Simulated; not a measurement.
Subject: the energy of one spin order of KNiF3 (cubic perovskite, Pm-3m) over another. The value is E(A) − E(B), in meV per atom.

A: KNiF3 (cubic perovskite, Pm-3m), 5 atoms in the cell; spin state with PBE: net moment 2.0 μB a cell, k-point mesh 8×8×8 on the run's own vectors.
```
CELL_PARAMETERS angstrom
      4.08000     0.00000     0.00000
      0.00000     4.08000     0.00000
      0.00000     0.00000     4.08000
ATOMIC_POSITIONS crystal
  K  0.00000 0.00000 0.00000
  Ni 0.50000 0.50000 0.50000
  F  0.00000 0.50000 0.50000
  F  0.50000 0.00000 0.50000
  F  0.50000 0.50000 0.00000
```

B: KNiF3 (cubic perovskite, Pm-3m), 10 atoms in the cell; spin state with PBE: moments up on 1 and down on 1 atoms, net moment 0.0 μB a cell, k-point mesh 8×8×8 on the run's own vectors.
```yaml
crystal:
  lattice:
    - [0.00000, 4.05906, 4.05906]
    - [4.05906, 0.00000, 4.05906]
    - [4.05906, 4.05906, 0.00000]
  atoms:
    - { symbol: K, position: [0.75000, 0.75000, 0.75000] }
    - { symbol: Ni, position: [0.50000, 0.50000, 0.50000] }
    - { symbol: F, position: [0.75000, 0.25000, 0.25000] }
    - { symbol: F, position: [0.75000, 0.75000, 0.25000] }
    - { symbol: F, position: [0.25000, 0.75000, 0.25000] }
    - { symbol: K, position: [0.25000, 0.25000, 0.25000] }
    - { symbol: Ni, position: [0.00000, 0.00000, 0.00000] }
    - { symbol: F, position: [0.25000, 0.75000, 0.75000] }
    - { symbol: F, position: [0.25000, 0.25000, 0.75000] }
    - { symbol: F, position: [0.75000, 0.25000, 0.75000] }
```
Directions of the spins with PBE, in the order of the atoms (0 for none): 0 + 0 0 0 0 - 0 0 0.

Plane-wave PAW calculations with the program, its default PAW set, cutoff 420 eV, 500 eV for r2SCAN. The structures are at rest with PBE; other levels are single points on them. HSE06 runs on coarser k-point meshes, mended by the PBE difference between the two meshes. Neutral cells; Fermi-Dirac smearing of at most 0.05 eV in the solids, energies taken to zero width. The lattices are those relaxed with PBE, so at other levels the solids can be strained, which adds to the spread. A dispersion term (D3(BJ), or D4 for r2SCAN) was computed beside these levels and is taken off wherever the name lacks it. Nuclei at rest; no vibrational terms. The structures are the rest points that the relaxations reached, not proven lowest. The d electrons get no Hubbard U. Spin states are those reached from the starting moments, not proven ground states.

**Question.** Predict the value from r2SCAN.

**Answer.** 25 meV/atom for A less B, so antiparallel moments (B) lies lower.

**Question.** List the value at the remaining levels and say how far they part.

**Answer.** 
```
Level  value (meV/atom)  less r2SCAN
-----  ----------------  -----------
HSE06                15          -10
```

The levels shown span 10 meV/atom, from HSE06 (15) to r2SCAN (25).
